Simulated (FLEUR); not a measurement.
# How the k mesh moves the magnetism of 1 ML Co on W(110), 1 substrate layers, part 2 of 3

Two starts of 1 ML Co on W(110), 1 substrate layers are run at each rung of the k mesh. Which rung is enough?

FLEUR MaX-R8.1; PBEsol; all-electron FLAPW film, Dirac cores, scalar-relativistic bands.

So far, largest spin moment in the muffin-tin sphere (μB): step 2 (rung 1 (mesh 4×4×1), start ferro +) 1.68; step 3 (rung 1 (mesh 2×4×1), start antiferro q=(1/2,1/2,0) +-) 1.37; step 4 (rung 2 (mesh 6×6×1), start ferro +) 1.60.

### Step 5. Rung 2 (mesh 3×6×1), start antiferro q=(1/2,1/2,0) +-

The k list default-1 (kpts.xml, not shown) is a Γ-centred 3×6×1 mesh.

inp.xml

```
<?xml version="1.0" encoding="UTF-8" standalone="no"?>
<fleurInput fleurInputVersion="0.39">
   <comment>
      CoW
   </comment>
   <calculationSetup>
      <cutoffs Kmax="3.6" Gmax="10.8" GmaxXC="10.8" numbands="0"/>
      <scfLoop itmax="120" minDistance="0.00002" maxIterBroyd="15" imix="Anderson" alpha="0.03" precondParam="0.0" spinf="2.0" sdNocoIR="T"/>
      <coreElectrons ctail="T" frcor="F" kcrel="1" coretail_lmax="0"/>
      <xcFunctional name="PBEs" relativisticCorrections="F"/>
      <magnetism jspins="2"/>
      <soc l_soc="F" theta="0.0" phi="0.0" spav="F"/>
      <expertModes spex="0" secvar="F"/>
      <geometryOptimization l_f="F" forcealpha="1.0" forcemix="BFGS" epsdisp="0.00001" epsforce="0.00001"/>
      <ldaU l_linMix="F" mixParam="0.05" spinf="1.0"/>
   </calculationSetup>
   <cell>
      <bzIntegration valenceElectrons="62.0" mode="hist" fermiSmearingEnergy="0.00183747">
         <kPointListSelection listName="default-1"/>
         <xi:include xmlns:xi="http://www.w3.org/2001/XInclude" href="kpts.xml"> </xi:include>
      </bzIntegration>
      <xi:include xmlns:xi="http://www.w3.org/2001/XInclude" href="sym.xml"> </xi:include>
      <filmLattice scale="1.0" dVac="9.45" dTilda="11.95">
         <bravaisMatrixFilm>
            <row-1>    5.9803973692603734    -8.4575599775012797</row-1>
            <row-2>    5.9803973692603734     0.0000000000000000</row-2>
         </bravaisMatrixFilm>
         <vacuumEnergyParameters vacuum="1" spinUp="-.25" spinDown="-.25"/>
         <vacuumEnergyParameters vacuum="2" spinUp="-.25" spinDown="-.25"/>
      </filmLattice>
   </cell>
   <atomSpecies>
      <species name="Tungsten (W)" element="W" atomicNumber="74">
         <mtSphere radius="2.35" gridPoints="777" logIncrement="0.017"/>
         <atomicCutoffs lmax="8" lnonsphr="6"/>
         <electronConfig flipSpins="F">
            <coreConfig>(1s1/2) (2s1/2) (2p1/2) (2p3/2) (3s1/2) (3p1/2) (3p3/2) (4s1/2) (3d3/2) (3d5/2) (4p1/2) (4p3/2) (4d3/2) (4d5/2) (4f5/2) (4f7/2)</coreConfig>
            <valenceConfig>(5s1/2) (5p1/2) (5p3/2) (6s1/2) (5d3/2) (5d5/2)</valenceConfig>
            <stateOccupation state="(5d3/2)" spinUp="0.800000" spinDown="0.800000"/>
            <stateOccupation state="(5d5/2)" spinUp="1.200000" spinDown="1.200000"/>
         </electronConfig>
         <energyParameters s="6" p="6" d="5" f="5"/>
         <lo type="SCLO" l="0" n="5" eDeriv="0"/>
         <lo type="SCLO" l="1" n="5" eDeriv="0"/>
      </species>
      <species name="Cobalt (Co2.000" element="Co" atomicNumber="27">
         <mtSphere radius="2.35" gridPoints="777" logIncrement="0.016"/>
         <atomicCutoffs lmax="8" lnonsphr="6"/>
         <electronConfig flipSpins="F">
            <coreConfig>(1s1/2) (2s1/2) (2p1/2) (2p3/2)</coreConfig>
            <valenceConfig>(3s1/2) (3p1/2) (3p3/2) (4s1/2) (3d3/2) (3d5/2)</valenceConfig>
            <stateOccupation state="(3d3/2)" spinUp="1.5" spinDown="1.3"/>
            <stateOccupation state="(3d5/2)" spinUp="3.0" spinDown="1.2"/>
         </electronConfig>
         <energyParameters s="4" p="4" d="3" f="4"/>
         <lo type="SCLO" l="0" n="3" eDeriv="0"/>
         <lo type="SCLO" l="1" n="3" eDeriv="0"/>
      </species>
      <species name="Cobalt (Co-2.000" element="Co" atomicNumber="27">
         <mtSphere radius="2.35" gridPoints="777" logIncrement="0.016"/>
         <atomicCutoffs lmax="8" lnonsphr="6"/>
         <electronConfig flipSpins="F">
            <coreConfig>(1s1/2) (2s1/2) (2p1/2) (2p3/2)</coreConfig>
            <valenceConfig>(3s1/2) (3p1/2) (3p3/2) (4s1/2) (3d3/2) (3d5/2)</valenceConfig>
            <stateOccupation state="(3d3/2)" spinUp="1.3" spinDown="1.5"/>
            <stateOccupation state="(3d5/2)" spinUp="1.2" spinDown="3.0"/>
         </electronConfig>
         <energyParameters s="4" p="4" d="3" f="4"/>
         <lo type="SCLO" l="0" n="3" eDeriv="0"/>
         <lo type="SCLO" l="1" n="3" eDeriv="0"/>
      </species>
   </atomSpecies>
   <atomGroups>
      <atomGroup species="Tungsten (W)">
         <filmPos label="                   1">.0000000000 .0000000000 -1.9734669799</filmPos>
         <force calculate="T" relaxXYZ="TTT"/>
      </atomGroup>
      <atomGroup species="Tungsten (W)">
         <filmPos label="                   2">1.000/2.000 .0000000000 -1.9734669799</filmPos>
         <force calculate="T" relaxXYZ="TTT"/>
      </atomGroup>
      <atomGroup species="Cobalt (Co2.000">
         <filmPos label="                   3">.0000000000 1.000/2.000 1.9734669799</filmPos>
         <force calculate="T" relaxXYZ="TTT"/>
      </atomGroup>
      <atomGroup species="Cobalt (Co-2.000">
         <filmPos label="                   4">1.000/2.000 1.000/2.000 1.9734669799</filmPos>
         <force calculate="T" relaxXYZ="TTT"/>
      </atomGroup>
   </atomGroups>
   <output dos="F" band="F" slice="F">
      <bandDOS minEnergy="-.5*Htr" maxEnergy="0.5*Htr" sigma="0.015" storeEVData="T"/>
      <plotting iplot="0" polar="F">
         <plot TwoD="T" vec1="  1.0  0.0  0.0" vec2="  0.0  1.0  0.0" vec3="  0.0  0.0  1.0" zero="  0.0  0.0 -0.5" file="plot"/>
      </plotting>
      <moessbauerParams electricFieldGradient="F" isomerShift="F" coreHyperfine="F" valenceHyperfine="F"/>
   </output>
</fleurInput>
```

crystal.txt

```
CoW
&input film=T cartesian=F /
3.16469000000  -4.47554800000  0.00000000000
3.16469000000  0.00000000000  0.00000000000
0.00000000000  0.00000000000  1.00000000000
1.8897261246
1.0 1.0 1.0

4
74 0.00000000000  0.00000000000  -1.97346697988
74 0.50000000000  0.00000000000  -1.97346697988
27 0.00000000000  0.50000000000  1.97346697988 : 2.000
27 0.50000000000  0.50000000000  1.97346697988 : -2.000

&kpt div1=3 div2=6 div3=1 gamma=T /
```

Command:

```bash
> OMP_NUM_THREADS=1 inpgen -f crystal.txt > inpgen.log  # inp.xml is then edited as shown
> OMP_NUM_THREADS=1 mpirun -n 4 fleur_MPI > fleur.log
```

What it wrote:

```text
[banner, memory and clock lines left out]
Welcome to FLEUR        (www.flapw.de)
      MaX-Release 8.1          (www.max-centre.eu)

 ========== k-point set info ==========
 Selected k-point list: default-1
 k-point list type: mesh
 0 x 0 x 0
 Number of k points: 12

 [... set-up left out ...]
 Iteration:     1   Distance:      13.16833458 me/bohr^3
 [... lines of the core solver left out ...]
[... rest left out ...]

--- out.xml (last complete iteration) ---
<iteration numberForCurrentRun="   55" overallNumber="   55">
         [... left out ...]
[...]
<sumOfEigenvalues value="   -21501.2792005452">
               <coreElectrons value="-21422.0825371220"/>
               <valenceElectrons value="-79.1966634232"/>
            </sumOfEigenvalues>
         [... left out ...]
            <freeEnergy value="-35107.0782745543"/>
            <extrapolationTo0K value="-35107.0766671855"/>
         </totalEnergy>
         <densityConvergence units="me/bohr^3">
            <chargeDensity spin="1" distance="0.0000077830"/>
            <chargeDensity spin="2" distance="0.0000111844"/>
            <overallChargeDensity distance="0.0000139207"/>
            <spinDensity distance="0.0000133247"/>
         </densityConvergence>
      </iteration>
```

It took 2.7 min on 4 MPI ranks of Arm Neoverse V1, shared host; peak memory 0.68 GiB; 11 min of CPU time.

Read from the output:

* free energy: -955312.2669 eV
* magnetization: 0 μB
* final state: antiferromagnetic
* largest moment: 1.373 μB

This start lies +125.0 meV a seeded atom from the first, a change of +24.3 meV since rung 1; its largest moment is 1.37 μB.

### Step 6. Rung 3 (mesh 8×8×1), start ferro +

The k list default-1 (kpts.xml, not shown) is a Γ-centred 8×8×1 mesh.

inp.xml, as its differences from that of step 5:

```diff
@@ -17,3 +17,3 @@
    <cell>
-      <bzIntegration valenceElectrons="62.0" mode="hist" fermiSmearingEnergy="0.00183747">
+      <bzIntegration valenceElectrons="31.0" mode="hist" fermiSmearingEnergy="0.00183747">
          <kPointListSelection listName="default-1"/>
@@ -24,4 +24,4 @@
          <bravaisMatrixFilm>
-            <row-1>    5.9803973692603734    -8.4575599775012797</row-1>
-            <row-2>    5.9803973692603734     0.0000000000000000</row-2>
+            <row-1>    2.9901986846301867    -4.2287799887506399</row-1>
+            <row-2>    2.9901986846301867     4.2287799887506399</row-2>
          </bravaisMatrixFilm>
@@ -58,15 +58,2 @@
       </species>
-      <species name="Cobalt (Co-2.000" element="Co" atomicNumber="27">
-         <mtSphere radius="2.35" gridPoints="777" logIncrement="0.016"/>
-         <atomicCutoffs lmax="8" lnonsphr="6"/>
-         <electronConfig flipSpins="F">
-            <coreConfig>(1s1/2) (2s1/2) (2p1/2) (2p3/2)</coreConfig>
-            <valenceConfig>(3s1/2) (3p1/2) (3p3/2) (4s1/2) (3d3/2) (3d5/2)</valenceConfig>
-            <stateOccupation state="(3d3/2)" spinUp="1.3" spinDown="1.5"/>
-            <stateOccupation state="(3d5/2)" spinUp="1.2" spinDown="3.0"/>
-         </electronConfig>
-         <energyParameters s="4" p="4" d="3" f="4"/>
-         <lo type="SCLO" l="0" n="3" eDeriv="0"/>
-         <lo type="SCLO" l="1" n="3" eDeriv="0"/>
-      </species>
    </atomSpecies>
@@ -77,12 +64,4 @@
       </atomGroup>
-      <atomGroup species="Tungsten (W)">
-         <filmPos label="                   2">1.000/2.000 .0000000000 -1.9734669799</filmPos>
-         <force calculate="T" relaxXYZ="TTT"/>
-      </atomGroup>
       <atomGroup species="Cobalt (Co2.000">
-         <filmPos label="                   3">.0000000000 1.000/2.000 1.9734669799</filmPos>
-         <force calculate="T" relaxXYZ="TTT"/>
-      </atomGroup>
-      <atomGroup species="Cobalt (Co-2.000">
-         <filmPos label="                   4">1.000/2.000 1.000/2.000 1.9734669799</filmPos>
+         <filmPos label="                   2">1.000/2.000 1.000/2.000 1.9734669799</filmPos>
          <force calculate="T" relaxXYZ="TTT"/>
```

crystal.txt

```
CoW
&input film=T cartesian=F /
1.58234500000  -2.23777400000  0.00000000000
1.58234500000  2.23777400000  0.00000000000
0.00000000000  0.00000000000  1.00000000000
1.8897261246
1.0 1.0 1.0

2
74 0.00000000000  0.00000000000  -1.97346697988
27 0.50000000000  0.50000000000  1.97346697988 : 2.000

&kpt div1=8 div2=8 div3=1 gamma=T /
```

What it wrote:

```text
[banner, memory and clock lines left out]
Welcome to FLEUR        (www.flapw.de)
      MaX-Release 8.1          (www.max-centre.eu)

 ========== k-point set info ==========
 Selected k-point list: default-1
 k-point list type: mesh
 0 x 0 x 0
 Number of k points: 24

 [... set-up left out ...]
 Iteration:     1   Distance:      12.92296250 me/bohr^3
 [... lines of the core solver left out ...]
 Iteration:     2   Distance:      16.47237473 me/bohr^3
 [... lines of the core solver left out ...]
[... rest left out ...]

--- out.xml (last complete iteration) ---
[...]
<sumOfEigenvalues value="   -10750.8925420186">
               <coreElectrons value="-10711.1312238664"/>
               <valenceElectrons value="-39.7613181522"/>
            </sumOfEigenvalues>
         [... left out ...]
            <freeEnergy value="-17553.5443848935"/>
            <extrapolationTo0K value="-17553.5439002155"/>
         </totalEnergy>
         <densityConvergence units="me/bohr^3">
            <chargeDensity spin="1" distance="0.0000033318"/>
            <chargeDensity spin="2" distance="0.0000087156"/>
            <overallChargeDensity distance="0.0000080798"/>
            <spinDensity distance="0.0000104328"/>
         </densityConvergence>
      </iteration>
```

The job ended after 49 s (4 MPI ranks; peak memory 0.34 GiB; 3.2 min of CPU time).

Numbers from this step:

- free energy: -477656.2762 eV
- program's band gap on this mesh (in a metal only a level spacing): 0.01406 eV
- magnetization: 1.650 μB
- final state: ferromagnetic
- largest moment: 1.694 μB

The largest moment moves by +0.09 μB from rung 2, at 1.2 times its CPU time.

### Step 7. Rung 3 (mesh 4×8×1), start antiferro q=(1/2,1/2,0) +-

The k list default-1 (kpts.xml, not shown) is a Γ-centred 4×8×1 mesh.

inp.xml, as its differences from that of step 6:

```diff
@@ -17,3 +17,3 @@
    <cell>
-      <bzIntegration valenceElectrons="31.0" mode="hist" fermiSmearingEnergy="0.00183747">
+      <bzIntegration valenceElectrons="62.0" mode="hist" fermiSmearingEnergy="0.00183747">
          <kPointListSelection listName="default-1"/>
@@ -24,4 +24,4 @@
          <bravaisMatrixFilm>
-            <row-1>    2.9901986846301867    -4.2287799887506399</row-1>
-            <row-2>    2.9901986846301867     4.2287799887506399</row-2>
+            <row-1>    5.9803973692603734    -8.4575599775012797</row-1>
+            <row-2>    5.9803973692603734     0.0000000000000000</row-2>
          </bravaisMatrixFilm>
@@ -58,2 +58,15 @@
       </species>
+      <species name="Cobalt (Co-2.000" element="Co" atomicNumber="27">
+         <mtSphere radius="2.35" gridPoints="777" logIncrement="0.016"/>
+         <atomicCutoffs lmax="8" lnonsphr="6"/>
+         <electronConfig flipSpins="F">
+            <coreConfig>(1s1/2) (2s1/2) (2p1/2) (2p3/2)</coreConfig>
+            <valenceConfig>(3s1/2) (3p1/2) (3p3/2) (4s1/2) (3d3/2) (3d5/2)</valenceConfig>
+            <stateOccupation state="(3d3/2)" spinUp="1.3" spinDown="1.5"/>
+            <stateOccupation state="(3d5/2)" spinUp="1.2" spinDown="3.0"/>
+         </electronConfig>
+         <energyParameters s="4" p="4" d="3" f="4"/>
+         <lo type="SCLO" l="0" n="3" eDeriv="0"/>
+         <lo type="SCLO" l="1" n="3" eDeriv="0"/>
+      </species>
    </atomSpecies>
@@ -64,4 +77,12 @@
       </atomGroup>
+      <atomGroup species="Tungsten (W)">
+         <filmPos label="                   2">1.000/2.000 .0000000000 -1.9734669799</filmPos>
+         <force calculate="T" relaxXYZ="TTT"/>
+      </atomGroup>
       <atomGroup species="Cobalt (Co2.000">
-         <filmPos label="                   2">1.000/2.000 1.000/2.000 1.9734669799</filmPos>
+         <filmPos label="                   3">.0000000000 1.000/2.000 1.9734669799</filmPos>
+         <force calculate="T" relaxXYZ="TTT"/>
+      </atomGroup>
+      <atomGroup species="Cobalt (Co-2.000">
+         <filmPos label="                   4">1.000/2.000 1.000/2.000 1.9734669799</filmPos>
          <force calculate="T" relaxXYZ="TTT"/>
```

crystal.txt

```
CoW
&input film=T cartesian=F /
3.16469000000  -4.47554800000  0.00000000000
3.16469000000  0.00000000000  0.00000000000
0.00000000000  0.00000000000  1.00000000000
1.8897261246
1.0 1.0 1.0

4
74 0.00000000000  0.00000000000  -1.97346697988
74 0.50000000000  0.00000000000  -1.97346697988
27 0.00000000000  0.50000000000  1.97346697988 : 2.000
27 0.50000000000  0.50000000000  1.97346697988 : -2.000

&kpt div1=4 div2=8 div3=1 gamma=T /
```

What it wrote:

```text
[banner, memory and clock lines left out]
Welcome to FLEUR        (www.flapw.de)
      MaX-Release 8.1          (www.max-centre.eu)

 ========== k-point set info ==========
 Selected k-point list: default-1
 k-point list type: mesh
 0 x 0 x 0
 Number of k points: 20

 [... set-up left out ...]
 Iteration:     1   Distance:      13.21065781 me/bohr^3
 [... lines of the core solver left out ...]
[... rest left out ...]

--- out.xml (last complete iteration) ---
<iteration numberForCurrentRun="   53" overallNumber="   53">
         [... left out ...]
[...]
<sumOfEigenvalues value="   -21501.5792601414">
               <coreElectrons value="-21422.2897909986"/>
               <valenceElectrons value="-79.2894691428"/>
            </sumOfEigenvalues>
         [... left out ...]
            <freeEnergy value="-35107.0785529360"/>
            <extrapolationTo0K value="-35107.0771096982"/>
         </totalEnergy>
         <densityConvergence units="me/bohr^3">
            <chargeDensity spin="1" distance="0.0000127714"/>
            <chargeDensity spin="2" distance="0.0000105816"/>
            <overallChargeDensity distance="0.0000167954"/>
            <spinDensity distance="0.0000163730"/>
         </densityConvergence>
      </iteration>
```

Run time: 3.4 min. Hardware: 4 MPI ranks; peak memory 0.69 GiB.

Read from the output:

```yaml
free_energy: -955312.2745 eV
program_s_band_gap_on_this_mesh_in_a_metal_only_a_level_spacing: 4.85e-8 eV
magnetization: 0 μB
final_state: antiferromagnetic
largest_moment: 1.381 μB
```

This start lies +139.0 meV a seeded atom from the first, a change of +14.0 meV since rung 2; its largest moment is 1.38 μB.

### Step 8. Rung 4 (mesh 10×10×1), start ferro +

The k list default-1 (kpts.xml, not shown) is a Γ-centred 10×10×1 mesh.

inp.xml, as its differences from that of step 7:

```diff
@@ -17,3 +17,3 @@
    <cell>
-      <bzIntegration valenceElectrons="62.0" mode="hist" fermiSmearingEnergy="0.00183747">
+      <bzIntegration valenceElectrons="31.0" mode="hist" fermiSmearingEnergy="0.00183747">
          <kPointListSelection listName="default-1"/>
@@ -24,4 +24,4 @@
          <bravaisMatrixFilm>
-            <row-1>    5.9803973692603734    -8.4575599775012797</row-1>
-            <row-2>    5.9803973692603734     0.0000000000000000</row-2>
+            <row-1>    2.9901986846301867    -4.2287799887506399</row-1>
+            <row-2>    2.9901986846301867     4.2287799887506399</row-2>
          </bravaisMatrixFilm>
@@ -58,15 +58,2 @@
       </species>
-      <species name="Cobalt (Co-2.000" element="Co" atomicNumber="27">
-         <mtSphere radius="2.35" gridPoints="777" logIncrement="0.016"/>
-         <atomicCutoffs lmax="8" lnonsphr="6"/>
-         <electronConfig flipSpins="F">
-            <coreConfig>(1s1/2) (2s1/2) (2p1/2) (2p3/2)</coreConfig>
-            <valenceConfig>(3s1/2) (3p1/2) (3p3/2) (4s1/2) (3d3/2) (3d5/2)</valenceConfig>
-            <stateOccupation state="(3d3/2)" spinUp="1.3" spinDown="1.5"/>
-            <stateOccupation state="(3d5/2)" spinUp="1.2" spinDown="3.0"/>
-         </electronConfig>
-         <energyParameters s="4" p="4" d="3" f="4"/>
-         <lo type="SCLO" l="0" n="3" eDeriv="0"/>
-         <lo type="SCLO" l="1" n="3" eDeriv="0"/>
-      </species>
    </atomSpecies>
@@ -77,12 +64,4 @@
       </atomGroup>
-      <atomGroup species="Tungsten (W)">
-         <filmPos label="                   2">1.000/2.000 .0000000000 -1.9734669799</filmPos>
-         <force calculate="T" relaxXYZ="TTT"/>
-      </atomGroup>
       <atomGroup species="Cobalt (Co2.000">
-         <filmPos label="                   3">.0000000000 1.000/2.000 1.9734669799</filmPos>
-         <force calculate="T" relaxXYZ="TTT"/>
-      </atomGroup>
-      <atomGroup species="Cobalt (Co-2.000">
-         <filmPos label="                   4">1.000/2.000 1.000/2.000 1.9734669799</filmPos>
+         <filmPos label="                   2">1.000/2.000 1.000/2.000 1.9734669799</filmPos>
          <force calculate="T" relaxXYZ="TTT"/>
```

crystal.txt

```
CoW
&input film=T cartesian=F /
1.58234500000  -2.23777400000  0.00000000000
1.58234500000  2.23777400000  0.00000000000
0.00000000000  0.00000000000  1.00000000000
1.8897261246
1.0 1.0 1.0

2
74 0.00000000000  0.00000000000  -1.97346697988
27 0.50000000000  0.50000000000  1.97346697988 : 2.000

&kpt div1=10 div2=10 div3=1 gamma=T /
```

What it wrote:

```text
[banner, memory and clock lines left out]
Welcome to FLEUR        (www.flapw.de)
      MaX-Release 8.1          (www.max-centre.eu)

 ========== k-point set info ==========
 Selected k-point list: default-1
 k-point list type: mesh
 0 x 0 x 0
 Number of k points: 32

 [... set-up left out ...]
 Iteration:     1   Distance:      13.07933373 me/bohr^3
 [... lines of the core solver left out ...]
 Iteration:     2   Distance:      17.02481850 me/bohr^3
 [... lines of the core solver left out ...]
[... rest left out ...]

--- out.xml (last complete iteration) ---
[...]
<sumOfEigenvalues value="   -10750.7730274572">
               <coreElectrons value="-10711.0507973379"/>
               <valenceElectrons value="-39.7222301192"/>
            </sumOfEigenvalues>
         [... left out ...]
            <freeEnergy value="-17553.5435164385"/>
            <extrapolationTo0K value="-17553.5429624221"/>
         </totalEnergy>
         <densityConvergence units="me/bohr^3">
            <chargeDensity spin="1" distance="0.0000029843"/>
            <chargeDensity spin="2" distance="0.0000074608"/>
            <overallChargeDensity distance="0.0000068697"/>
            <spinDensity distance="0.0000090523"/>
         </densityConvergence>
      </iteration>
```

Wall time 57 s (4 MPI ranks); peak memory 0.34 GiB; 3.8 min of CPU time.

Read from the output:

| Item | Value |
| --- | --- |
| free energy | -477656.2526 eV |
| program's band gap on this mesh (in a metal only a level spacing) | 0.03539 eV |
| magnetization | 1.591 μB |
| final state | ferromagnetic |
| largest moment | 1.654 μB |

The largest moment moves by -0.04 μB from rung 3, at 1.2 times its CPU time.

(Continued in part 3 of 3.)

[Logs and program files are shortened in this print: banners, set-up blocks, solver, clock and traceback lines can be left out without a mark of their own.]

[Logs are printed without paths, hosts, clocks, repeated set-up lines and the standing remarks that a program may print on its own settings, such as how far it seeks lower states.]

[Hosts, paths, dates, database ids (printed as entryN), source tags and the programs' standing remarks are cut or masked in the printed files.]

[Where a cell is said to come from a database of computed structures, the database is the Materials Project.]
